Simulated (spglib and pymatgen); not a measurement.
```cif
data_Cu3Ga5La2
_chemical_formula_sum 'La2 Ga5 Cu3'
_space_group_name_H-M_alt 'P-4m2'
_space_group_IT_number 115
_space_group_name_Hall 'P -4 -2'
_cell_length_a 4.28478
_cell_length_b 4.28478
_cell_length_c 10.23014
_cell_angle_alpha 90.000
_cell_angle_beta 90.000
_cell_angle_gamma 90.000
loop_
_atom_site_label
_atom_site_type_symbol
_atom_site_symmetry_multiplicity
_atom_site_Wyckoff_symbol
_atom_site_fract_x
_atom_site_fract_y
_atom_site_fract_z
_atom_site_occupancy
La1 La 2 g 0.00000 0.50000 0.25596 1
Ga1 Ga 2 g 0.50000 0.00000 0.13398 1
Ga2 Ga 2 g 0.50000 0.00000 0.38246 1
Ga3 Ga 1 b 0.50000 0.50000 0.00000 1
Cu1 Cu 1 d 0.00000 0.00000 0.50000 1
Cu2 Cu 1 a 0.00000 0.00000 0.00000 1
Cu3 Cu 1 c 0.50000 0.50000 0.50000 1
```

Task: Describe the stacking of atomic layers parallel to (110) and the surface mesh of an ideal cut.

Result: Surface mesh 6.060 Å × 10.230 Å, angle 90.0°, area 61.99 Å². The stacking repeats (up to a lateral shift) every 3.030 Å. Layers (atoms within 0.1 Å grouped), per mesh:

```csv
layer,height (Å),atoms,gap to next (Å)
1,0.00,Ga4 La2,1.51
2,1.51,Cu3 Ga,1.51
```

Coordinates from mp-1223339 of the Materials Project (computed, not measured). By spglib and pymatgen, symprec 0.01 Å.
